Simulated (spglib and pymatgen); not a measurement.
Cs2Al(TeO4)3 in R-3m

Space group R-3m, hexagonal axes (No. 166); a = b = 7.3120 Å, c = 17.2249 Å, α = β = 90.00°, γ = 120.00°

| atom | site | symmetry | x | y | z |
|---|---|---|---|---|---|
| Cs | 6c | 3m | 0.0000 | 0.0000 | 0.1284 |
| Al | 3b | -3m | 0.0000 | 0.0000 | 0.5000 |
| Te | 9e | .2/m | 0.0000 | 0.5000 | 0.0000 |
| O | 18h | .m | 0.0796 | 0.5398 | 0.1063 |
| O | 18h | .m | 0.4040 | 0.2020 | 0.0280 |

Q: How many optical modes are there at Γ, of which symmetry, and which show in IR and Raman spectra?

A: Point group -3m, 18 atoms in the primitive cell, 54 modes. Γ = 5A1g + 2A2g + 7Eg + 3A1u + 8A2u + 11Eu. Acoustic: A2u + Eu. IR active: 7A2u + 10Eu. Raman active: 5A1g + 7Eg. Silent: 2A2g + 3A1u. (Labels as in phonopy's character tables, standard setting.)

Q: State what symmetry allows for the dielectric, piezoelectric and elastic tensors.

A: 
```
Item                                                                                                  Result
------------------------  ----------------------------------------------------------------------------------
Point group                                                                                              -3m
Centre of inversion                                                                                      yes
Chiral (Sohncke) group                                                                                    no
Spontaneous polarisation                                                                           forbidden
Dielectric tensor                                                      2 independent; non-zero ε11, ε22, ε33
Piezoelectric tensor                                                                                all zero
Elastic tensor            6 independent; non-zero C11, C12, C13, C14, C22, C23, C24, C33, C44, C55, C56, C66
```

(Cartesian frame: a along x, b in the xy plane; Voigt indices.)

The structure is the DFT-relaxed one (GGA, GGA+U or r2SCAN) of Materials Project entry mp-1226182. By spglib and pymatgen, symprec 0.01 Å.
